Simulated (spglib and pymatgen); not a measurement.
PmIn3: one structure

An unreduced description of a crystal follows.

```xyz
8
Lattice="4.6760 0.0000 0.0000 0.0000 4.6760 4.6760 4.6760 -4.6760 4.6760" Properties=species:S:1:pos:R:3 pbc="T T T"
In     5.3733    -1.0068     6.1501
In     5.3733    -3.3449     3.8121
In     3.0353    -1.0068     3.8121
In     3.0353     3.6692     3.8121
In     5.3733     1.3312     3.8121
In     5.3733    -1.0068     1.4741
Pm     3.0353     1.3312     1.4741
Pm     3.0353     1.3312     6.1501
```

Problem. Find the space group, the conventional cell and the occupied Wyckoff positions.

Solution. Cubic, point group m-3m, Pearson symbol cP4, Cu3Au type structure; the primitive cell holds 4 atoms. Sites, in one of the equivalent choices of origin:

Space group Pm-3m (No. 221); a = 4.6760 Å, b = 4.6760 Å, c = 4.6760 Å, α = 90.00°, β = 90.00°, γ = 90.00°

| atom | site | symmetry | x | y | z |
|---|---|---|---|---|---|
| Pm | 1a | m-3m | 0.0000 | 0.0000 | 0.0000 |
| In | 3c | 4/mm.m | 0.0000 | 0.5000 | 0.5000 |

The structure is the DFT-relaxed one (GGA, GGA+U or r2SCAN) of Materials Project entry mp-862920. (spglib and pymatgen; tolerance 0.01 Å.)
